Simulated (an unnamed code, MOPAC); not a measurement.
Potential energy curve for Zr(OH)4, H4O4Zr, SMILES [OH][Zr]([OH])([OH])[OH]. The Zr1–O8 bond (Zr1 also carries O, O, O; O8 carries H) is stretched with both fragments frozen at the PBE0/def2-TZVP, def2 effective core potentials past Kr optimised geometry.

Levels: PM6, restricted, heats of formation (MOPAC); UKS-PBE0 = unrestricted PBE0/def2-TZVP, def2 effective core potentials past Kr (unnamed code).

Energies relative to the lowest point of each curve near equilibrium, in eV:

```
R / Å    PM6
-----  -----
1.57   2.898
1.68   1.238
1.80   0.303
1.93   0.000
2.01   0.061
2.18   0.560
2.53   2.094
2.85   3.282
3.14   4.032
3.53   4.696
4.08   5.301
5.55   6.240
```

Predict the corresponding UKS-PBE0 column.

1.57: 3.033; 1.68: 1.213; 1.80: 0.271; 1.93: 0.000; 2.01: 0.069; 2.18: 0.537; 2.53: 1.952; 2.85: 3.172; 3.14: 4.076; 3.53: 4.879; 4.08: 5.300; 5.55: 5.542 (eV).

The restricted form behind PM6 keeps the bonding electrons paired and can't separate into open-shell fragments. The unrestricted determinant behind UKS-PBE0 is spin-contaminated at 3.53 to 5.55 Å (<S²> up to 0.9, against 0.00 for a pure singlet).
